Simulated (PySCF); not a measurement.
Gas-phase reaction: 3 C₂HF₅ + 4 CF₂ → CH₃CF₃ + 4 C₂F₅

Energies from PySCF, thermal terms from the rigid-rotor harmonic-oscillator model, ideal gas at 1 bar. † marks an energy on the PBE0/def2-TZVP geometry and frequencies; other levels use their own. MP2 freezes the core. 6-31G* has spherical d functions here. Open shells (unrestricted): C₂F₅ (multiplicity 2); the rest are closed-shell singlets. B3LYP is the form with VWN-RPA correlation. C₂F₅: computed as isolated molecules; such fragments, hydroxides, amides, oligomers or adducts are transient or little studied in the gas. MP2 isn't extrapolated to the basis-set limit.

| level | ΔH°(298 K), kJ |
|---|---|
| B3LYP/def2-TZVP† | … |
| HF/6-31G* | -380 |
| HF/def2-TZVP† | -342 |
| M06-2X/def2-TZVP† | -266 |
| MP2/def2-SVP† | -319 |
| PBE/def2-SVP | -375 |
| PBE/def2-TZVP† | -303 |
| PBE0/def2-QZVP† | … |
| PBE0/def2-TZVP | … |
| ωB97M-V/def2-TZVP† | … |
| ωB97X-V/def2-TZVP† | -265 |

Problem. What belongs in the gaps?

Solution. 
- B3LYP/def2-TZVP†, ΔH°(298 K), kJ: -260
- PBE0/def2-QZVP†, ΔH°(298 K), kJ: -346
- PBE0/def2-TZVP, ΔH°(298 K), kJ: -347
- ωB97M-V/def2-TZVP†, ΔH°(298 K), kJ: -216
